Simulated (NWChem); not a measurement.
```csv
,SMILES,formula,geometry optimised at
A,[SiH2](O)CF,CH5FOSi,PBE0/def2-SVP
B,CC(=O)O[SiH3],C2H6O2Si,PBE0/def2-SVP
C,[SiH3]C1OCO1,C2H6O2Si,PBE0/def2-SVP
D,F[SiH2]OC,CH5FOSi,PBE0/def2-SVP
```

Rank by solvation free energy in water, lowest first, as NWChem gives it at PBE0/def2-SVP with SMD on gas-phase geometries. Flexible species stand in one conformer each, which need not be the lowest.

A (-3.7 kcal/mol), C (-2.6 kcal/mol), B (-1.5 kcal/mol), D (-0.1 kcal/mol)
